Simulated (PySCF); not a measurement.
Gas-phase reaction: SnS + 2 SnH4 + 5 O2 = 3 Sn(OH)2 + H2SO4

Method: PySCF energies plus ideal-gas RRHO corrections (1 bar). † marks an energy on the PBE0/def2-TZVP geometry and frequencies; other levels use their own. Open shells (unrestricted): O2 (multiplicity 3); the rest are closed-shell singlets. Sn: scalar-relativistic def2 core potential, no spin-orbit coupling. No R ln 2 is added for the mirror-image form of H2SO4. Sn(OH)2: computed as isolated molecules; such fragments, hydroxides, amides, oligomers or adducts are transient or little studied in the gas. The harmonic model lacks anharmonicity and excited electronic states, which grow with temperature; levels with a mode under 35 cm⁻¹ are left out. Internal rotation in Sn(OH)2, H2SO4 is treated as a harmonic vibration of one conformer, which makes the entropy rough.

ΔH° and ΔS° at 298 K: M06-2X/def2-TZVP† -2291 kJ, -545 J/K; PBE/def2-SVP -1756 kJ, -538 J/K; PBE/def2-TZVP† -2066 kJ, -545 J/K; PBE0/def2-TZVP -2084 kJ, -545 J/K.

Problem. With the heat capacities included, give log10 K (1 bar) at 500, 800, 1600, 2000, 2500 K from M06-2X/def2-TZVP†, PBE/def2-SVP, PBE/def2-TZVP†, PBE0/def2-TZVP.

Solution. 
```
T (K)  M06-2X/def2-TZVP†  PBE/def2-SVP  PBE/def2-TZVP†  PBE0/def2-TZVP
-----  -----------------  ------------  --------------  --------------
500                211.0         155.5           187.5           189.4
800                121.6          87.0           106.9           108.1
1600                47.4          30.4            40.1            40.7
2000                32.7          19.1            26.8            27.3
2500                20.9          10.1            16.2            16.6
```
